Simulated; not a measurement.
Consider P (layers cut from the bulk crystal).

The cell holds 4 atoms: 4 P. Cell: a = 4.440 Å, b = 3.297 Å, c = 27.400 Å, α = 90.0°, β = 90.0°, γ = 90.0°. It derives from P. Vacuum lies along c.

```xyz
4
Lattice="4.4397 0.0000 0.0000 0.0000 3.2973 0.0000 0.0000 0.0000 27.4000" Properties=species:S:1:pos:R:3
P     1.8536    1.3136   12.6390
P     0.3662    2.9623   12.6390
P     4.0735    2.9623   14.7610
P     2.5860    1.3136   14.7610
```

The structure was relaxed with PBE-D3(BJ). The runs that relaxed it are not among those shown. PAW set soft_1, made with PBE.

Gaps computed with an electronic-structure code without a self-energy: PBE 0.73 eV and r2SCAN 0.90 eV.

**Question.** What gap should G0W0 on PBE give (6×8×1 mesh, 651 empty bands, screening to 80 eV, default PAW files)?

About 1.51 eV: on its mesh the run moves the gap from 0.74 eV by +0.78 eV. Among the scalar-relativistic levels given, r2SCAN is nearest (−0.61 eV). Bands and cutoff are finite, so the gap is not at the basis limit. The miss can reach some tenths of an eV and take either sign; the mesh is an error of its own. The mesh in the plane is coarse for a sheet; gap and any exciton binding can still move on denser ones.

Wall times in the study that this comes from, which may hold more runs than are used here (P, 4 atoms), all on 1 × NVIDIA H100 80GB HBM3 (shared by up to 6 runs) with 3 threads of AMD EPYC 7R13 (Zen 3), shared host:

| run | level | k-mesh | cutoff | empty bands | screening cutoff | frequencies | wall time |
| --- | --- | --- | --- | --- | --- | --- | --- |
| SCF and bands | PBE | 4×6×1 | 420 eV | – | – | – | 18 s |
| G0W0 | PBE | 6×8×1 | 420 eV | 651 | 80 eV | contour deformation | 83 s |
| SCF and bands | r2SCAN | 6×8×1 | 500 eV | – | – | – | 18 s |

[Paths, hosts, dates, memory and timing lines, banners, echoed tables and standing remarks are left out of the program output.]

[Logs are printed without paths, hosts, clocks, repeated set-up lines and the standing remarks that a program may print on its own settings, such as how far it seeks lower states.]

[Runs of the session that timed out or met a known fault of the program may be left out.]

[Cells called generated may have been cut or substituted from an entry of the Crystallography Open Database or the Materials Project.]

[Hosts, paths, dates, database ids (printed as entryN), source tags and the programs' standing remarks are cut or masked in the printed files.]
